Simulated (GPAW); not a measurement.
Band structure of Lu2AlSi2 (P1, 5 atoms in the cell).

```xyz
5
Lattice="-2.0120 2.7901 4.2172 2.0120 -2.7901 4.2172 2.0120 2.7901 -4.2172" Properties=species:S:1:pos:R:3 pbc="T T T"
Lu    -0.0019     2.7467     1.6562
Lu     2.1091    -0.0505     2.5204
Al    -0.0578     0.0372    -0.0409
Si     2.0028     1.6193     0.0013
Si    -0.0283     1.2274     4.2974
```

Level of theory: LDA (Perdew-Wang 92), GPAW PAW datasets LDA (gpaw-data 1.0.1) (plane waves; GPAW).

Settings: mode = pw; ecut = 800 eV; xc = LDA; kpts = 4 5 5; mesh shift (steps) = 0 0 0; occupations.name = methfessel-paxton; occupations.width = 0.05 eV; occupations.order = 0; nbands = -9; convergence.density = 1e-05 e/electron; symmetry.symmorphic = false; symmetry.tolerance = 0.0005; maxiter = 120; bandpath_npoints = 40.

The starting cell comes from a database of computed structures (which also holds hypothetical and non-ambient phases and stackings), without a prior relaxation at this level. Its atoms were displaced at random from the sites of space group no. 71. Spin-orbit coupling is off.

Levels in eV from the Fermi level, bands 28 to 34:
```json
[
 {"point": "Γ", "28": "-1.67", "29": "-1.18", "30": "-0.76", "31": "-0.72", "32": "1.04", "33": "3.03", "34": "3.38"},
 {"point": "X", "28": "-2.69", "29": "-1.19", "30": "-1.06", "31": "-0.59", "32": "2.28", "33": "2.41", "34": "2.80"},
 {"point": "L", "28": "-2.70", "29": "-1.49", "30": "-0.45", "31": "-0.16", "32": "1.74", "33": "1.91", "34": "2.91"},
 {"point": "T", "28": "-2.04", "29": "-0.93", "30": "-0.77", "31": "-0.42", "32": "1.57", "33": "1.73", "34": "2.45"},
 {"point": "W", "28": "-1.57", "29": "-1.14", "30": "-0.72", "31": "-0.40", "32": "0.80", "33": "1.62", "34": "1.91"},
 {"point": "R", "28": "-2.57", "29": "-1.94", "30": "-1.36", "31": "-1.17", "32": "2.45", "33": "2.85", "34": "3.07"},
 {"point": "X1", "28": "-2.69", "29": "-1.19", "30": "-1.06", "31": "-0.59", "32": "2.28", "33": "2.41", "34": "2.80"},
 {"point": "Z", "28": "-1.45", "29": "-0.69", "30": "0.69", "31": "0.92", "32": "1.33", "33": "1.41", "34": "1.76"},
 {"point": "Y", "28": "-1.29", "29": "-1.00", "30": "-0.95", "31": "0.78", "32": "1.46", "33": "1.95", "34": "2.19"},
 {"point": "S", "28": "-1.81", "29": "-1.66", "30": "-0.18", "31": "-0.15", "32": "0.19", "33": "1.74", "34": "2.36"}
]
```

Bands cross the Fermi level along this path, so the cell is metallic at this level.
